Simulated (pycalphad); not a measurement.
Source of the numbers: pycalphad with the COST 507 light-alloy database (1999); pressure 1 atm. The data set is of 1999 and partly superseded. Kinetics are ignored, which matters at the lower temperatures.

Molar enthalpy of Zn-1.66Cu (at.%) in equilibrium (SER reference):

| T (°C) | H (kJ/mol) | phases |
|---|---|---|
| 577 | 22.51 | liquid |
| 552 | 21.73 | liquid |
| 527 | 20.95 | liquid |
| 502 | 20.16 | liquid |
| 477 | 19.38 | liquid |
| 452 | 18.60 | liquid |
| 427 | 17.82 | liquid |
| 402 | 10.04 | hcp (Zn) |
| 377 | 9.30 | hcp (Zn) + hcp |
| 352 | 8.55 | hcp (Zn) + hcp |
| 327 | 7.81 | hcp (Zn) + hcp |
| 302 | 7.08 | hcp (Zn) + hcp |
| 277 | 6.36 | hcp (Zn) + hcp |
| 252 | 5.65 | hcp (Zn) + hcp |
| 227 | 4.94 | hcp (Zn) + hcp |
| 202 | 4.25 | hcp (Zn) + hcp |
| 177 | 3.56 | hcp (Zn) + hcp |
| 152 | 2.88 | hcp (Zn) + hcp |
| 127 | 2.20 | hcp (Zn) + hcp |
| 102 | 1.54 | hcp (Zn) + hcp |
| 77 | 0.88 | hcp (Zn) + hcp |
| 52 | 0.23 | hcp (Zn) + hcp |
| 27 | -0.42 | hcp (Zn) + hcp |

Cooling from 427 °C to 402 °C, across the freezing range, releases 7.8 kJ/mol, or 119 J/g. The slope is 31 J/(mol K) in the liquid and 30 J/(mol K) just below the solidus, where it includes any heat of precipitation. Liquidus 421 °C, solidus 421 °C. Changes were sought between steps of 25 K, so a narrower field can be missed.

In Cu-Zn the hcp model also describes the ε phase near CuZn₄.
